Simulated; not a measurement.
# Stack of 2H-WS2 under 2H-WSSe, upper layer turned by 180° in a perpendicular field, part 3 of 4

What dipole does a perpendicular field induce in the stack of 2H-WS2 under 2H-WSSe, upper layer turned by 180°, and does the gap follow? A positive field points along +c.

Plane-wave DFT, PBE-D3(BJ), built-in PAW (the session's first sound run).

So far, gap on the k-mesh (eV): step 3 (atoms held, field 0) 1.15; step 4 (field 0.1 V/Å) 1.07; step 5 (field -0.1 V/Å) 1.21; step 7 (field -0.3 V/Å) 1.32.

### 9. Field on, atoms free, field 0.1 V/Å

This step: plane-wave DFT, PBE-D3(BJ), built-in PAW.

Now the atoms may follow the field. A weak field makes forces of meV/Å to tens of meV/Å, so the force tolerance is set well below the usual one.

input.yaml

```yaml
crystal:
  lattice:
    - [3.1867119167, 0.0, 0.0]
    - [-1.5933559583, 2.7597734744, 0.0]
    - [0.0, 0.0, 27.3998526772]
  atoms:
    - { symbol: S, position: [0.3333333333, 0.6666666667, 0.3284689194] }
    - { symbol: W, position: [0.0, 0.0, 0.3856200071] }
    - { symbol: S, position: [0.3333333333, 0.6666666667, 0.4427179217] }
    - { symbol: Se, position: [0.0, 0.0, 0.5516525902] }
    - { symbol: W, position: [0.3333333333, 0.6666666667, 0.6147860969] }
    - { symbol: S, position: [0.0, 0.0, 0.6715310806] }
kpoints:
  mp_grid: { grid: [12, 12, 1] }
hamiltonian:
  xc: pbe
  dispersion: d3bj
scf:
  occupations: { method: fermi_dirac, width: 0.02585 }
  convergence: { dr2_threshold: 1.0e-10 }
efield:
  axis: 3
  dipole_correction: true
  ramp_position: 0.97
  ramp_width: 0.06
  amplitude: 0.1
relax:
  f_tol: 0.001
  max_steps: 60
output:
  write_potential: true
  write_density: true
  volumetric_format: npy
```

The run is started by

```console
$ dft run input.yaml --threads 4 --pin off --max-ram 6144MiB --backend cpu --events-out ev --progress --plain --runs-dir out
```

Numbers of over 12 decimals in the logs are rounded to 6 here.

Log:

```text
[...]
Crystal: 6 atoms, lattice volume = 240.971 Å³
Basis set: ecut = 420 eV, 4747 PW (Γ), exchange–correlation on 48×48×384 points (8 copies of the dense FFT grid, shifted against one another)
Bands: 38, of which v1, the nominal top of the filled ones, is band 31 counted from 1 (30 counted from 0)
Symmetry: 6 space group operations
[...]
k-points: 19 of 144 (time reversal used)
[...]
SCF iter   1: F=—  HF=-28952.375330 eV  |F-HF|=—  |Δ(HF+E_count)|=         —  Δρ=2.96e-2  dr2=2.79e0  ethr=3.10e-3  p=0.056 e·Å  D=4.24e-2 V/Å  ΔV_dip=-1.16 eV  dr2_dipole=8.83e-2  V_vac-E_F(+/−)=6.28/4.95 eV  ⟨swp⟩=10.6  Hψ=3675  notcnv=0
[...]
SCF iter  16: F=-28951.629936 eV  HF=-28951.629936 eV  |F-HF|=1.24e-10  |Δ(HF+E_count)|=  9.09e-11  Δρ=4.96e-8  dr2=1.84e-11  ethr=1.00e-12  p=0.019 e·Å  D=1.46e-2 V/Å  ΔV_dip=-0.40 eV  dr2_dipole=8.16e-13  V_vac-E_F(+/−)=5.86/3.76 eV  ⟨swp⟩=7.8  Hψ=3621  notcnv=0
SCF 1 converged in 16 iterations: F = -28951.629936 eV  dr2 = 1.84e-11
[...]
relax step   1: F+E_penalty+E_count = -28951.62993572 eV  Δ(F+E_penalty+E_count) = +0.000e0 eV  max|allowed force component| = 9.253e-3 eV/Å  Δτ_max = 0.0000 Å  (16 SCF iters, accepted)
[...]
SCF iter  11: F=-28951.629919 eV  HF=-28951.629919 eV  |F-HF|=7.28e-12  |Δ(HF+E_count)|=  1.09e-11  Δρ=3.48e-8  dr2=5.76e-12  ethr=1.00e-12  p=0.019 e·Å  D=1.46e-2 V/Å  ΔV_dip=-0.40 eV  dr2_dipole=1.15e-13  V_vac-E_F(+/−)=5.86/3.76 eV  ⟨swp⟩=7.7  Hψ=3691  notcnv=0
SCF 2 converged in 11 iterations: F = -28951.629919 eV  dr2 = 5.76e-12
relax step   2: F+E_penalty+E_count = -28951.62991887 eV  Δ(F+E_penalty+E_count) = +1.685e-5 eV  max|allowed force component| = 6.951e-3 eV/Å  Δτ_max = 0.0058 Å  (11 SCF iters, rejected (line search))
SCF iter   1: F=—  HF=-28951.629858 eV  |F-HF|=—  |Δ(HF+E_count)|=         —  Δρ=3.04e-4  dr2=1.76e-4  ethr=2.88e-6  p=0.019 e·Å  D=1.46e-2 V/Å  ΔV_dip=-0.40 eV  dr2_dipole=3.53e-7  V_vac-E_F(+/−)=5.86/3.76 eV  ⟨swp⟩=2.7  Hψ=1569  notcnv=0  defer=34
[...]
SCF iter  10: F=-28951.629940 eV  HF=-28951.629940 eV  |F-HF|=1.09e-11  |Δ(HF+E_count)|=  2.91e-10  Δρ=5.26e-8  dr2=9.89e-12  ethr=1.00e-12  p=0.020 e·Å  D=1.47e-2 V/Å  ΔV_dip=-0.40 eV  dr2_dipole=4.24e-13  V_vac-E_F(+/−)=5.86/3.76 eV  ⟨swp⟩=8.1  Hψ=3984  notcnv=0
SCF 3 converged in 10 iterations: F = -28951.629940 eV  dr2 = 9.89e-12
relax step   3: F+E_penalty+E_count = -28951.62993973 eV  Δ(F+E_penalty+E_count) = -4.017e-6 eV  max|allowed force component| = 2.259e-3 eV/Å  Δτ_max = 0.0016 Å  (10 SCF iters, accepted)
SCF iter   1: F=—  HF=-28951.629834 eV  |F-HF|=—  |Δ(HF+E_count)|=         —  Δρ=2.18e-6  dr2=1.90e-8  ethr=1.32e-10  p=0.020 e·Å  D=1.47e-2 V/Å  ΔV_dip=-0.40 eV  dr2_dipole=3.66e-9  V_vac-E_F(+/−)=5.86/3.76 eV  ⟨swp⟩=4.0  Hψ=2504  notcnv=0  defer=34
[...]
SCF iter   5: F=-28951.629940 eV  HF=-28951.629940 eV  |F-HF|=7.28e-12  |Δ(HF+E_count)|=  2.91e-11  Δρ=8.81e-8  dr2=6.23e-11  ethr=1.00e-12  p=0.020 e·Å  D=1.46e-2 V/Å  ΔV_dip=-0.40 eV  dr2_dipole=1.08e-13  V_vac-E_F(+/−)=5.86/3.76 eV  ⟨swp⟩=8.1  Hψ=4021  notcnv=0
SCF 4 converged in 5 iterations: F = -28951.629940 eV  dr2 = 6.23e-11
relax step   4: F+E_penalty+E_count = -28951.62993987 eV  Δ(F+E_penalty+E_count) = -1.328e-7 eV  max|allowed force component| = 3.010e-4 eV/Å  Δτ_max = 0.0000 Å  (5 SCF iters, accepted)
[...]
the band table was solved once a step of the walk had ended and its energy, with any forces and stress, was formed, with the checks that follow a solve (3721 applications of the Hamiltonian). They found nothing against the state; the energy, forces and stress were not computed again (output.eigenvalues in the input reference)
SCF converged after 5 iterations
Free energy (F): -28951.629940 eV
[...]
Internal energy: -28951.629940 eV  (E = F + TS)
E sigma→0 (E₀):  -28951.629940 eV
Fermi energy:    3.042661 eV
Dipole field:    D = 0.014646 V/Å  (p = 0.019503 e·Å, saw-weighted, corrected)
Work function:   not extracted (applied field tilts the vacuum); planar V_es + V_field profile in the machine report
[...]
--- Forces (eV/Å), atoms counted from 1 ---
  atom   1  S     -0.00000000     0.00000000    -0.00009716
  atom   2  W      0.00000000    -0.00000000     0.00030100
  atom   3  S     -0.00000000     0.00000000    -0.00027409
  atom   4  Se    -0.00000000    -0.00000000     0.00009523
  atom   5  W      0.00000000     0.00000000     0.00020101
  atom   6  S      0.00000000     0.00000000    -0.00022599
  max |Σ_I F_I| component: 4.25e-9 eV/Å
--- Band table (eV; the first three rows and the last of 19) ---
  k-point 0: bands = [... 27 lower, 1.3934, 1.3934, 1.8702, 2.4846, 4.6450, 4.6450, 4.8028, 4.8028, ... 3 higher]
  k-point 1: bands = [... 27 lower, 1.2317, 1.3142, 1.8602, 2.3712, 4.5495, 4.5989, 4.6980, 4.8583, ... 3 higher]
  k-point 2: bands = [... 27 lower, 0.9569, 1.1205, 1.5421, 2.0604, 4.2077, 4.4763, 4.5622, 4.9394, ... 3 higher]
  k-point 18: bands = [... 27 lower, -0.4481, 0.0702, 1.7576, 2.5053, 3.5746, 4.4838, 4.9120, 5.6795, ... 3 higher]
--- Relaxed structure (4 steps of the walk, 3 accepted, 0 SCFs on fresh bases) ---
  F+E_penalty+E_count = -28951.62993987 eV   max|allowed force component| = 3.010e-4 eV/Å
  atoms:
    - { symbol: S, position: [0.333333, 0.666667, 0.328421] }
    - { symbol: W, position: [0, -2.775557561562892e-17, 0.385563] }
    - { symbol: S, position: [0.333333, 0.666667, 0.442672] }
    - { symbol: Se, position: [0, -2.775557561562892e-17, 0.551703] }
    - { symbol: W, position: [0.333333, 0.666667, 0.614832] }
    - { symbol: S, position: [0, -2.775557561562892e-17, 0.671586] }
```

Run time: 12 s. Hardware: 4 threads of Intel Xeon Platinum 8488C (Sapphire Rapids), shared host; peak memory 0.68 GiB; 46 s of CPU time.

Hardly anything moved in the relaxation; the energy changed by under 0.2 meV an atom.

This step gave:

- gap on the k-mesh: 1.069 eV
- dipole along the normal: 0.01950 e·Å

The relaxation took 4 steps and lowered the energy by 4.1e-6 eV; the largest force on the free atoms ends at 3.0e-4 eV/Å.

The dipole is 0.0195 e·Å, 0.0511 e·Å from its value without field, and the gap on the mesh 1.069 eV.

### 10. Relaxing in the field, field -0.1 V/Å

The opposite sign, again from the field-free geometry; the difference of the two cancels what relaxes without a field.

Edit input.yaml of step 9 so:

```diff
@@ -25,3 +25,3 @@
   ramp_width: 0.06
-  amplitude: 0.1
+  amplitude: -0.1
 relax:
```

Log:

```text
[...]
Crystal: 6 atoms, lattice volume = 240.971 Å³
Basis set: ecut = 420 eV, 4747 PW (Γ), exchange–correlation on 48×48×384 points (8 copies of the dense FFT grid, shifted against one another)
Bands: 38, of which v1, the nominal top of the filled ones, is band 31 counted from 1 (30 counted from 0)
Symmetry: 6 space group operations
[...]
F+E_penalty+E_count = -28951.63626984 eV   max|allowed force component| = 1.445e-5 eV/Å
  atoms:
    - { symbol: S, position: [0.333333, 0.666667, 0.328384] }
    - { symbol: W, position: [0, -2.775557561562892e-17, 0.385538] }
    - { symbol: S, position: [0.333333, 0.666667, 0.442628] }
    - { symbol: Se, position: [0, -2.775557561562892e-17, 0.551730] }
    - { symbol: W, position: [0.333333, 0.666667, 0.614877] }
    - { symbol: S, position: [0, -2.775557561562892e-17, 0.671619] }
[key lines of the parts left out:]
SCF converged after 6 iterations
Free energy (F): -28951.636270 eV
Fermi energy:    3.051280 eV
Dipole field:    D = -0.062164 V/Å  (p = -0.082784 e·Å, saw-weighted, corrected)
```

Wall time 15 s (4 threads); peak memory 0.63 GiB; 55 s of CPU time.

Hardly anything moved in the relaxation; the energy changed by under 0.2 meV an atom.

Numbers from this step:

| Quantity | Value |
| --- | --- |
| gap on the k-mesh | 1.216 eV |
| dipole along the normal | -0.08278 e·Å |

The relaxation took 5 steps and lowered the energy by 8.1e-6 eV; the largest force on the free atoms ends at 1.4e-5 eV/Å.

The dipole is -0.0828 e·Å, -0.0512 e·Å from its value without field, and the gap on the mesh 1.216 eV.

### 11. Response, atoms relaxed

This step: plane-wave DFT, PBE-D3(BJ), built-in PAW; response to a field along the normal, atoms relaxed.

The same analysis on the two relaxed runs holds the ionic part too; their mesh is coarser, so small differences from the held value can come from that.

This step gave:

```yaml
distance_between_the_outer_atoms: 9.405 Å
```

Dipole of the cell against applied field:

```tsv
applied field (V/Å)	dipole of the cell (e·Å)
-0.1000	-0.0828
0.1000	0.0195
```

Local field over the applied field, running mean. From the potentials at -0.1 and 0.1 V/Å; running mean over 2.5 Å. Local field over applied field against z:

```tsv
z (Å)	local field over applied field
4.5	0.999
5.0	0.997
5.5	0.990
6.0	0.973
6.5	0.930
7.0	0.852
7.5	0.683
8.0	0.488
8.5	0.318
9.0	0.188
9.5	0.0506
10.0	0.0329
10.5	0.0639
11.0	0.0401
11.5	0.0111
12.0	0.115
12.5	0.190
13.0	0.214
13.5	0.274
14.0	0.295
14.5	0.202
15.0	0.0781
15.5	0.0736
16.0	0.0950
16.5	0.0556
17.0	0.0554
17.5	0.132
18.0	0.137
18.5	0.161
19.0	0.339
19.5	0.526
20.0	0.680
20.5	0.824
21.0	0.932
21.5	0.975
22.0	0.991
22.5	0.997
23.0	0.999
```

Electrons, planar mean, per unit field. Table of induced electron density by z:

```tsv
z (Å)	induced electron density (e/Å³ per V/Å)
4.5	4.5e-6
5.0	1.4e-5
5.5	4.3e-5
6.0	1.3e-4
6.5	3.6e-4
7.0	9.1e-4
7.5	0.00190
8.0	0.00192
8.5	1.2e-4
9.0	3.5e-4
9.5	9.7e-4
10.0	-0.00413
10.5	-4.7e-4
11.0	0.00404
11.5	-9.4e-4
12.0	-4.4e-5
12.5	2.8e-4
13.0	6.1e-4
13.5	7.5e-4
14.0	0.00305
14.5	0.00632
15.0	0.0130
15.5	-0.0107
16.0	0.00282
16.5	0.00723
17.0	-0.00248
17.5	-0.00646
18.0	-0.00141
18.5	-0.00164
19.0	-0.00479
19.5	-0.00470
20.0	-0.00225
20.5	-8.8e-4
21.0	-3.2e-4
21.5	-1.1e-4
22.0	-3.7e-5
22.5	-1.2e-5
23.0	-3.7e-6
```

The induced dipole is that of a conductor 10.52 Å thick.

### 12. Same geometry, cutoff 420 eV, functional LDA

This step: plane-wave DFT, LDA, built-in PAW.

The geometry is kept and the functional is LDA; other changes against the main runs: SCF threshold 1.0e-10 → 1.0e-09 eV, k-mesh 18×18×1 → 6×6×1 and no dispersion term, which doesn't act on the electrons.

Edit input.yaml of step 10 so:

```diff
@@ -13,9 +13,8 @@
 kpoints:
-  mp_grid: { grid: [12, 12, 1] }
+  mp_grid: { grid: [6, 6, 1] }
 hamiltonian:
-  xc: pbe
-  dispersion: d3bj
+  xc: lda
 scf:
   occupations: { method: fermi_dirac, width: 0.02585 }
-  convergence: { dr2_threshold: 1.0e-10 }
+  convergence: { dr2_threshold: 1.0e-09 }
 efield:
@@ -25,6 +24,3 @@
   ramp_width: 0.06
-  amplitude: -0.1
-relax:
-  f_tol: 0.001
-  max_steps: 60
+  amplitude: 0.1
 output:
```

Log:

```text
[...]
Crystal: 6 atoms, lattice volume = 240.971 Å³
Basis set: ecut = 420 eV, 4747 PW (Γ)
Bands: 38, of which v1, the nominal top of the filled ones, is band 31 counted from 1 (30 counted from 0)
Symmetry: 6 space group operations
[...]
k-points: 7 of 36 (time reversal used)
[...]
SCF iter   1: F=—  HF=-28257.246792 eV  |F-HF|=—  |Δ(HF+E_count)|=         —  Δρ=2.80e-2  dr2=2.58e0  ethr=3.10e-3  p=0.056 e·Å  D=4.24e-2 V/Å  ΔV_dip=-1.16 eV  dr2_dipole=7.37e-2  V_vac-E_F(+/−)=6.63/5.29 eV  ⟨swp⟩=10.4  Hψ=1347  notcnv=0
[...]
SCF iter  14: F=-28256.425370 eV  HF=-28256.425370 eV  |F-HF|=3.38e-10  |Δ(HF+E_count)|=  5.46e-11  Δρ=3.62e-7  dr2=6.87e-10  ethr=1.61e-12  p=0.022 e·Å  D=1.64e-2 V/Å  ΔV_dip=-0.45 eV  dr2_dipole=1.21e-10  V_vac-E_F(+/−)=6.09/4.05 eV  ⟨swp⟩=10.4  Hψ=1008  notcnv=0
SCF 1 converged in 14 iterations: F = -28256.425370 eV  dr2 = 6.87e-10
[...]
SCF converged after 14 iterations
Free energy (F): -28256.425370 eV
[...]
Internal energy: -28256.425370 eV  (E = F + TS)
E sigma→0 (E₀):  -28256.425370 eV
Fermi energy:    2.763047 eV
Dipole field:    D = 0.016380 V/Å  (p = 0.021813 e·Å, saw-weighted, corrected)
Work function:   not extracted (applied field tilts the vacuum); planar V_es + V_field profile in the machine report
[...]
--- Band table (eV; the first three rows and the last of 7) ---
  k-point 0: bands = [... 27 lower, 1.1123, 1.1123, 1.6098, 2.2142, 4.3973, 4.3973, 4.5749, 4.5749, ... 3 higher]
  k-point 1: bands = [... 27 lower, 0.6768, 0.8774, 1.3060, 1.7797, 3.9377, 4.2380, 4.2715, 4.6441, ... 3 higher]
  k-point 2: bands = [... 27 lower, 0.1534, 0.4233, 1.0236, 1.1171, 4.0306, 4.0613, 4.5976, 4.7929, ... 3 higher]
  k-point 6: bands = [... 27 lower, -0.6479, -0.1698, 1.5058, 2.2114, 3.3038, 4.1698, 4.5828, 5.3599, ... 3 higher]
```

Run time: 2 s. Hardware: 4 threads; peak memory 0.59 GiB.

This step gave:

```yaml
dipole_along_the_normal: 0.02181 e·Å
```

The dipole is 0.0218 e·Å.

### 13. Same geometry, cutoff 420 eV, functional LDA (run 2)

The same run in the opposite field.

Edit input.yaml of step 12 so:

```diff
@@ -24,3 +24,3 @@
   ramp_width: 0.06
-  amplitude: 0.1
+  amplitude: -0.1
 output:
```

Log:

```text
[...]
Crystal: 6 atoms, lattice volume = 240.971 Å³
Basis set: ecut = 420 eV, 4747 PW (Γ)
Bands: 38, of which v1, the nominal top of the filled ones, is band 31 counted from 1 (30 counted from 0)
Symmetry: 6 space group operations
[...]
k-points: 7 of 36 (time reversal used)
[...]
k-point 0: bands = [... 27 lower, 1.0330, 1.0330, 1.6148, 2.1807, 4.4784, 4.4784, 4.6587, 4.6587, ... 3 higher]
  k-point 1: bands = [... 27 lower, 0.6017, 0.8618, 1.3513, 1.6933, 4.0049, 4.3185, 4.3273, 4.6075, ... 3 higher]
  k-point 2: bands = [... 27 lower, 0.1404, 0.4707, 0.9357, 1.0394, 4.0749, 4.1422, 4.5810, 4.7140, ... 3 higher]
  k-point 6: bands = [... 27 lower, -0.5993, -0.2498, 1.5851, 2.1355, 3.3857, 4.0892, 4.6097, 5.3341, ... 3 higher]
[key lines of the parts left out:]
SCF converged after 14 iterations
Free energy (F): -28256.431280 eV
Fermi energy:    2.776860 eV
Dipole field:    D = -0.060757 V/Å  (p = -0.080909 e·Å, saw-weighted, corrected)
```

Elapsed: 2 s, on 4 threads; peak memory 0.59 GiB; 7.1 s of CPU time.

The dipole is -0.0809 e·Å.

### 14. Response at this level

This step: plane-wave DFT, LDA, built-in PAW; response to a field along the normal, atoms held.

The two signs of the field give the slope at this level.

Numbers from this step:

```
equivalent conductor thickness p/(ε₀AE) : 10.57 Å
distance between the outer atoms        : 9.400 Å
```

The induced dipole is that of a conductor 10.57 Å thick.

### 15. Same geometry, cutoff 420 eV, functional PBE

This step: plane-wave DFT, PBE, built-in PAW.

The geometry is kept and the functional is PBE; other changes against the main runs: SCF threshold 1.0e-10 → 1.0e-09 eV, k-mesh 18×18×1 → 6×6×1 and no dispersion term, which doesn't act on the electrons.

Edit input.yaml of step 13 so:

```diff
@@ -15,3 +15,3 @@
 hamiltonian:
-  xc: lda
+  xc: pbe
 scf:
@@ -24,3 +24,3 @@
   ramp_width: 0.06
-  amplitude: -0.1
+  amplitude: 0.1
 output:
```

Log:

```text
[...]
Crystal: 6 atoms, lattice volume = 240.971 Å³
Basis set: ecut = 420 eV, 4747 PW (Γ)
Bands: 38, of which v1, the nominal top of the filled ones, is band 31 counted from 1 (30 counted from 0)
Symmetry: 6 space group operations
[...]
k-points: 7 of 36 (time reversal used)
[...]
k-point 0: bands = [... 27 lower, 1.3930, 1.3930, 1.8725, 2.4861, 4.6484, 4.6484, 4.8067, 4.8067, ... 3 higher]
  k-point 1: bands = [... 27 lower, 0.9573, 1.1210, 1.5450, 2.0601, 4.2115, 4.4804, 4.5652, 4.9410, ... 3 higher]
  k-point 2: bands = [... 27 lower, 0.3978, 0.6650, 1.2994, 1.3727, 4.3258, 4.3292, 4.9070, 5.0999, ... 3 higher]
  k-point 6: bands = [... 27 lower, -0.4453, 0.0699, 1.7624, 2.5059, 3.5778, 4.4831, 4.9135, 5.6812, ... 3 higher]
[key lines of the parts left out:]
SCF converged after 14 iterations
Free energy (F): -28949.344742 eV
Fermi energy:    3.044438 eV
Dipole field:    D = 0.014848 V/Å  (p = 0.019773 e·Å, saw-weighted, corrected)
```

Elapsed: 2 s, on 4 threads; peak memory 0.59 GiB.

The dipole is 0.0198 e·Å.

### 16. Same geometry, cutoff 420 eV, functional PBE (run 2)

The same run in the opposite field.

Edit input.yaml of step 15 so:

```diff
@@ -24,3 +24,3 @@
   ramp_width: 0.06
-  amplitude: 0.1
+  amplitude: -0.1
 output:
```

Log:

```text
[...]
Crystal: 6 atoms, lattice volume = 240.971 Å³
Basis set: ecut = 420 eV, 4747 PW (Γ)
Bands: 38, of which v1, the nominal top of the filled ones, is band 31 counted from 1 (30 counted from 0)
Symmetry: 6 space group operations
[...]
k-points: 7 of 36 (time reversal used)
[...]
k-point 0: bands = [... 27 lower, 1.3107, 1.3107, 1.8848, 2.4461, 4.7323, 4.7323, 4.8939, 4.8939, ... 3 higher]
  k-point 1: bands = [... 27 lower, 0.8793, 1.0970, 1.5957, 1.9707, 4.2852, 4.5641, 4.6234, 4.8986, ... 3 higher]
  k-point 2: bands = [... 27 lower, 0.3768, 0.7166, 1.2089, 1.2923, 4.3767, 4.4133, 4.8843, 5.0180, ... 3 higher]
  k-point 6: bands = [... 27 lower, -0.3995, -0.0127, 1.8452, 2.4268, 3.6628, 4.3995, 4.9445, 5.6518, ... 3 higher]
[key lines of the parts left out:]
SCF converged after 15 iterations
Free energy (F): -28949.351012 eV
Fermi energy:    3.053627 eV
Dipole field:    D = -0.061929 V/Å  (p = -0.082471 e·Å, saw-weighted, corrected)
```

It took 2.2 s on 4 threads; peak memory 0.59 GiB; 7.8 s of CPU time.

The dipole is -0.0825 e·Å.

### 17. Response at this level

This step: plane-wave DFT, PBE, built-in PAW; response to a field along the normal, atoms held.

The induced dipole is that of a conductor 10.52 Å thick.

### 18. Same geometry, cutoff 500 eV, functional r2SCAN

This step: plane-wave DFT, r2SCAN, built-in PAW.

The geometry is kept and the functional is r2SCAN; other changes against the main runs: SCF threshold 1.0e-10 → 1.0e-09 eV, cutoff 420 → 500, k-mesh 18×18×1 → 6×6×1 and no dispersion term, which doesn't act on the electrons.

Edit input.yaml of step 16 so:

```diff
@@ -15,3 +15,3 @@
 hamiltonian:
-  xc: pbe
+  xc: r2scan
 scf:
@@ -24,3 +24,3 @@
   ramp_width: 0.06
-  amplitude: -0.1
+  amplitude: 0.1
 output:
```

Log:

```text
[...]
Crystal: 6 atoms, lattice volume = 240.971 Å³
Basis set: ecut = 500 eV, 6069 PW (Γ), exchange–correlation on 96×96×800 points (64 copies of the dense FFT grid, shifted against one another)
Bands: 38, of which v1, the nominal top of the filled ones, is band 31 counted from 1 (30 counted from 0)
Symmetry: 6 space group operations
[...]
k-points: 7 of 36 (time reversal used)
[...]
k-point 0: bands = [... 27 lower, 1.1377, 1.1377, 1.6885, 2.3255, 4.6430, 4.6430, 4.7762, 4.7762, ... 3 higher]
  k-point 1: bands = [... 27 lower, 0.6884, 0.8617, 1.3385, 1.8750, 4.1944, 4.4388, 4.6015, 4.9261, ... 3 higher]
  k-point 2: bands = [... 27 lower, 0.1162, 0.4183, 1.0815, 1.0895, 4.2849, 4.3003, 4.9043, 5.0627, ... 3 higher]
  k-point 6: bands = [... 27 lower, -0.7821, -0.2611, 1.5618, 2.3212, 3.4980, 4.4259, 4.9255, 5.7098, ... 3 higher]
[key lines of the parts left out:]
SCF converged after 14 iterations
Free energy (F): -28995.019628 eV
Fermi energy:    2.915562 eV
Dipole field:    D = 0.014134 V/Å  (p = 0.018822 e·Å, saw-weighted, corrected)
```

It took 5 s on 4 threads; peak memory 0.99 GiB; 19 s of CPU time.

The dipole is 0.0188 e·Å.

[end of part 3 of 4]

[Logs are printed without paths, hosts, clocks, repeated set-up lines and the standing remarks that a program may print on its own settings, such as how far it seeks lower states.]

[Hosts, paths, dates, database ids (printed as entryN), source tags and the programs' standing remarks are cut or masked in the printed files.]

[Maps of the electrostatic potential energy from the program leave out the sawtooth potential of an applied field or a dipole correction, so their vacuum need not be flat; planar profiles and work functions include it.]
